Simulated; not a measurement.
Input for the program: R-wB97M-V/def2-TZVPPD on C2H6O (SMILES COC) with ghost functions, monomers drawn apart or pushed together. Files ending in .json are basis or fitting sets from the Basis Set Exchange.

Input for the program:
```yaml
crystal:
  periodic: [false, false, false]
  atoms:
    - {symbol: C, position_ang: [1.80978934, -0.07223853, 4.89506995]}
    - {symbol: O, position_ang: [0.67476462, 0.74053611, 4.68658116]}
    - {symbol: C, position_ang: [-0.42303210, 0.34590983, 5.48104393]}
    - {symbol: H, position_ang: [1.60227168, -1.11868761, 4.63921987]}
    - {symbol: H, position_ang: [2.14665304, -0.02445191, 5.93850664]}
    - {symbol: H, position_ang: [2.60155639, 0.30195961, 4.24795772]}
    - {symbol: H, position_ang: [-0.73174886, -0.68149100, 5.25117421]}
    - {symbol: H, position_ang: [-1.24619660, 1.02310865, 5.25855785]}
    - {symbol: H, position_ang: [-0.18397643, 0.41110876, 6.55021853]}
basis:
  gaussian:
    orbitals: def2-TZVPPD.json
    ghost_atoms:
      - {symbol: P, position_ang: [-0.38500605, -0.42934556, 1.47399491]}
      - {symbol: H, position_ang: [-0.76486186, -0.48296761, 0.10541463]}
      - {symbol: H, position_ang: [-1.21144260, 0.68552373, 1.75428419]}
      - {symbol: H, position_ang: [0.76051400, 0.36303156, 1.22046976]}
hamiltonian:
  xc: {name: wB97M-V}
scf: {lower_state_search: off}
```

The head of its log:

```
Functional definition: wB97M-V
[...]
these checks for a lower state are left out or cut short: stability, starts, cluster_reference, orbital_swaps, neighbouring_geometries, increment
integrals: 0.34 GiB planned
1353 factors; their error is unknown
integrals: 0.38 GiB planned
440 factors; integrals over basis functions are off by at most 3.3e-5 eV
mean field: 1.86 GiB planned
mean field evaluation 1: about -4215.1373 eV, gradient 3.8e1 eV
mean field evaluation 2: about -4216.0027 eV, gradient 3.4e1 eV
```

Task: What total energy does the run end on?

Result: -155.0104 hartree.
